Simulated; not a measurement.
# Static equation of state of random alloy of the zinc-blende GaP-InP line, x = 0.75 (64 atoms)

The cell holds 64 atoms: 8 Ga, 32 P and 24 In. Cell: a = 11.815 Å, b = 11.803 Å, c = 11.797 Å, α = 90.0°, β = 90.0°, γ = 90.0°. It derives from GaP and InP. The starting structure: Zinc-blende GaP-InP: 64 atoms, 24 of 32 Ga sites given to In at random, cell and internal coordinates interpolated linearly between the end members (Vegard's rule); not relaxed, displaced by a Gaussian of 0.02 Å. Lattice constants are starting values near those of PBE.

Calculated with an electronic-structure code: Kohn-Sham DFT, RPBE, PAW (set soft_2), plane waves; cutoff 420 eV, Γ point, fixed occupations. Cell and atoms were relaxed first, to V0 = 25.706 Å³ an atom at a residual P0 = 0.005 GPa. The cell was then scaled evenly, and the atoms were relaxed at each volume.

| volume (Å³/atom) | pressure (GPa) |
| --- | --- |
| 23.136 | 7.947 |
| 24.164 | ? |
| 24.935 | 1.949 |
| 26.478 | -1.636 |
| 27.249 | -3.002 |

**Question.** Fit the third-order Birch–Murnaghan equation to the rows given and interpolate to the withheld row.

**Working.**

Take the Eulerian strain f = ½[(V0/V)^(2/3) − 1] and the normalised pressure F = (P − P0) / [3f(1 + 2f)^(5/2)]. The third-order Birch–Murnaghan equation is then the line F = B0 + (3/2)B0(B′ − 4) f, so u = f and v = F.

| u = f | v = F (GPa) |
| --- | --- |
| 0.0363832 | 61.0470 |
| 0.0102566 | 60.0503 |
| -0.00975642 | 58.8741 |
| -0.0190506 | 57.9798 |

With n = 4: mean u = 0.00445820, mean v = 59.4878, Σ(u − ū)² = 0.0018075, Σ(u − ū)(v − v̄) = 0.097213. Slope b = 0.097213 / 0.0018075 = 53.782; intercept a = v̄ − b ū = 59.248.

So B0 = a = 59.2 GPa and B′ = 4 + 2b/(3a) = 4.61. At the withheld volume f = 0.02106, F = a + b f = 60.38 GPa, and P = P0 + 3f(1 + 2f)^(5/2) F.

Prediction at 24.164: 4.233 GPa. The run gave 4.225 GPa, so the fit is high by 0.0077 GPa (0.18 % of the value).

B′ = 4.6 lies in the range of 3 to 6 that is common for dense crystals. Among the rows given, the largest miss of the fit is at 23.136, by 0.021 GPa (0.19 % of the range of the table).

Limits: Static cells at zero temperature; the cell shape is held. The program notes that the SCF threshold of these relaxations is loose for the stress. Only the Γ point is sampled, in a cell whose shortest periodic width is 12 Å.

Measured cost of this study's runs, whether or not they are used above (RPBE, In3GaP4, 64 atoms, k-mesh 1×1×1, cutoff 420 eV), all on 4 threads of Arm Neoverse V2, shared host:

| run | runs | wall time |
| --- | --- | --- |
| SCF and DOS | 1 | 23 s |
| relaxation of atoms | 5 | 29 to 51 s each |

[Hosts, paths, dates, database ids (printed as entryN), source tags and the programs' standing remarks are cut or masked in the printed files.]
